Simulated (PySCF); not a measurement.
disilene (H₄Si₂), SMILES [SiH2]=[SiH2]. The structure is a stationary point at PBE-D3(BJ)/def2-TZVP.

The numbers are results of PBE-D3(BJ)/def2-TZVP in PySCF, not measurements.

Harmonic wavenumbers (cm⁻¹): 314, 322, 410, 507, 549, 586, 877, 909, 2161, 2164, 2184, 2195. Rotational constants (GHz): 74.17, 6.304, 5.894; symmetry number 2.

### Question
Work out the zero-point energy and the ideal-gas rigid-rotor harmonic-oscillator thermochemistry at 298.15 K and 1 atm.

### Answer
ZPE = ½ Σ hcν = ½ × 13178 cm⁻¹ = 18.84 kcal/mol. H − E(el) = 22.33 kcal/mol. Entropy in cal/(mol K): translation 38.21, rotation 20.91, vibration 5.52, total 64.63. G − E(el) = 3.06 kcal/mol. Cp = 17.16 cal/(mol K).
